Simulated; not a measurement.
Σ9 (114) [1-10] symmetric tilt across zinc blende crystals. Bicrystals with two boundaries some 10 Å apart, atoms and the length along the normal relaxed, lowest of one or two starts chosen by a machine-learned potential; each energy is an upper bound, since the start may be metastable, and small differences lie within the k-point error.

Candidates: AlN (zinc blende, the less common polytype), 5 atoms not 4-fold; BN (zinc blende), 16 atoms not 4-fold; CdTe (zinc blende), 8 atoms not 4-fold; GaAs (zinc blende), 4 atoms not 4-fold. No spin-orbit coupling.

Problem. Order them by boundary energy (lowest first) at the level PBE.

Solution. CdTe (zinc blende), 8 atoms not 4-fold (0.42 J/m²), GaAs (zinc blende), 4 atoms not 4-fold (0.95 J/m²), AlN (zinc blende, the less common polytype), 5 atoms not 4-fold (3.2 J/m²), BN (zinc blende), 16 atoms not 4-fold (5.0 J/m²)
